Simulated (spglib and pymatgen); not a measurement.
Space group Pmma (No. 51); a = 13.735 Å, b = 2.859 Å, c = 4.840 Å, α = β = γ = 90.00°

```csv
atom,site,symmetry,x,y,z
Nb,2e,mm2,0.2500,0.0000,0.0461
Nb,4i,.m.,0.0845,0.0000,0.6690
Rh,2f,mm2,0.2500,0.5000,0.5336
Rh,4j,.m.,0.0828,0.5000,0.1706
```

Q: Generate every atomic position in the conventional cell.

A: 12 atoms, in fractional coordinates:

```json
[
 {"atom": "Nb", "x": "0.2500", "y": "0.0000", "z": "0.0461"},
 {"atom": "Nb", "x": "0.7500", "y": "0.0000", "z": "0.9539"},
 {"atom": "Nb", "x": "0.0845", "y": "0.0000", "z": "0.6690"},
 {"atom": "Nb", "x": "0.4155", "y": "0.0000", "z": "0.6690"},
 {"atom": "Nb", "x": "0.5845", "y": "0.0000", "z": "0.3310"},
 {"atom": "Nb", "x": "0.9155", "y": "0.0000", "z": "0.3310"},
 {"atom": "Rh", "x": "0.2500", "y": "0.5000", "z": "0.5336"},
 {"atom": "Rh", "x": "0.7500", "y": "0.5000", "z": "0.4664"},
 {"atom": "Rh", "x": "0.0828", "y": "0.5000", "z": "0.1706"},
 {"atom": "Rh", "x": "0.4172", "y": "0.5000", "z": "0.1706"},
 {"atom": "Rh", "x": "0.5828", "y": "0.5000", "z": "0.8294"},
 {"atom": "Rh", "x": "0.9172", "y": "0.5000", "z": "0.8294"}
]
```

The structure is the DFT-relaxed one (GGA, GGA+U or r2SCAN) of Materials Project entry mp-1102348. (spglib and pymatgen; tolerance 0.01 Å.)
